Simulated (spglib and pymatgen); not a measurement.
Space group P6₃mc (No. 186); a = 10.435 Å, b = 10.435 Å, c = 6.845 Å, α = 90.00°, β = 90.00°, γ = 120.00°

```json
[
 {"atom": "Ho", "site": "6c", "symmetry": ".m.", "x": "0.0757", "y": "0.5379", "z": "0.2027"},
 {"atom": "Se", "site": "6c", "symmetry": ".m.", "x": "0.1548", "y": "0.3095", "z": "0.4356"},
 {"atom": "Se", "site": "2b", "symmetry": "3m.", "x": "0.6667", "y": "0.3333", "z": "0.2682"},
 {"atom": "O", "site": "12d", "symmetry": "1", "x": "0.4170", "y": "0.0803", "z": "0.0056"},
 {"atom": "O", "site": "6c", "symmetry": ".m.", "x": "0.5806", "y": "0.1612", "z": "0.3819"},
 {"atom": "O", "site": "6c", "symmetry": ".m.", "x": "0.1821", "y": "0.3642", "z": "0.1947"},
 {"atom": "F", "site": "2b", "symmetry": "3m.", "x": "0.3333", "y": "0.6667", "z": "0.2488"}
]
```

Primitive lattice vectors (Å):
```
10.4350   0.0000   0.0000
-5.2175   9.0370   0.0000
 0.0000   0.0000   6.8449
```

Task: Give the reciprocal lattice vectors (with 2π) and the volume of the Brillouin zone.

Result: rows in 1/Å:
```
0.6021  0.3476  0.0000
0.0000  0.6953  0.0000
0.0000  0.0000  0.9179
```

Zone volume 0.3843 Å⁻³.

Task: Reduce the Γ-centred 4×4×5 Monkhorst–Pack mesh by symmetry and time reversal: how many points are left?

Result: 12 of 80.

Structure: Materials Project mp-561124, relaxed with DFT. Analysis: spglib and pymatgen, 0.01 Å.
